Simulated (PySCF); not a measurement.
Gas-phase reaction: Si(OH)₄ + 3 Si ⇌ 4 O + 4 SiH

Computed with PySCF and rigid-rotor harmonic-oscillator thermochemistry at 1 bar. † marks an energy on the PBE0/def2-TZVP geometry and frequencies; other levels use their own. MP2 and CCSD(T) freeze the core. Open shells (unrestricted): Si (multiplicity 3, electronic degeneracy 9), O (multiplicity 3, electronic degeneracy 9), SiH (multiplicity 2, electronic degeneracy 4); the rest are closed-shell singlets. Spin-orbit splitting is ignored; it lowers the true energy and changes the entropy of Si, O, SiH. B3LYP is the form with VWN-RPA correlation. MP2 isn't extrapolated to the basis-set limit; its ΔH°(298 K) is 2375.9 kJ in def2-SVP and 2579.8 kJ in def2-TZVPP. CCSD(T) isn't extrapolated to the basis-set limit; its ΔH°(298 K) is 2195.2 kJ in def2-SVP and 2374.9 kJ in def2-TZVPP. The harmonic model lacks anharmonicity and excited electronic states, which grow with temperature; levels with a mode under 35 cm⁻¹ are left out. Internal rotation in Si(OH)₄ is treated as a harmonic vibration of one conformer, which makes the entropy rough.

```csv
level,"ΔE electronic, kJ","ΔH°(298 K), kJ","ΔS°(298 K), J/K","ΔG°(1400 K), kJ"
B3LYP/def2-TZVP†,2426,2342,605,1494
CCSD(T)/def2-SVP†,2280,2195,605,1348
HF/def2-TZVP†,1716,1631,605,784
MP2/def2-SVP†,2461,2376,605,1529
MP2/def2-TZVPP†,2664,2580,605,1733
PBE/def2-SVP,2516,2435,603,1593
PBE0/def2-SVP†,2412,2328,605,1481
```
ΔH° is lowest at HF/def2-TZVP† and highest at MP2/def2-TZVPP†. No reference value is set beside these.
